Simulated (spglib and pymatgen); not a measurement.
Yb₂V₂O₇: cubic, a = 10.0254 Å, b = 10.0254 Å, c = 10.0254 Å, α = 90.00°, β = 90.00°, γ = 90.00°.

Give the spacings of the planes (-2 1 3) and (210) and the angle between them.

d(-2 1 3) = 2.679 Å, d(210) = 4.484 Å, angle between normals 111.0°; both lie in the zone [-3 6 -4].

Compute d for (0 3 -2) and (3 -1 3) and their interplanar angle.

d(0 3 -2) = 2.781 Å, d(3 -1 3) = 2.300 Å, angle between normals 124.9°; both lie in the zone [7 -6 -9].

Compute d for (3 -1 -1) and (3 3 -2) and their interplanar angle.

d(3 -1 -1) = 3.023 Å, d(3 3 -2) = 2.137 Å, angle between normals 59.1°; both lie in the zone [5 3 12].

Structure: Materials Project mp-18797, relaxed with DFT. Worked out with spglib and pymatgen to 0.01 Å.
